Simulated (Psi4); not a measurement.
ClO3Re, singlet, at a GFN2-xTB geometry (such geometries of metal compounds can be far from the true shape) (core potentials on Re). Base run: CAM-B3LYP/def2-SVP in Psi4 1.11.

The Psi4 input:
```
memory 2 GB

molecule {
0 1
  Re    0.16812656   -0.01347504   -0.11910118
  O     1.15972568    1.26571270    0.26276853
  O     0.90492451   -1.46700243    0.21226182
  O    -0.32992847    0.06225496   -1.70391054
  Cl   -1.55807447    0.12487682    1.10374294
}

set basis def2-svp

energy('cam-b3lyp')
print_variables()
```

The base run was repeated with changes; each row names its change, and settings that it needs were set with it.

| change | ΔE vs base (eV) | point group used | SCF cycles |
|---|---|---|---|
| base | 0.00 | c1 | 11 |
| jitter_ang = 0.002 | 0.00 | c1 | 11 |
| molecule keys = symmetry c1, no_reorient, no_com | 0.00 | c1 | 11 |
| molecule keys = no_reorient | 0.00 | c1 | 11 |
| molecule keys = symmetry c1 | 0.00 | c1 | 11 |
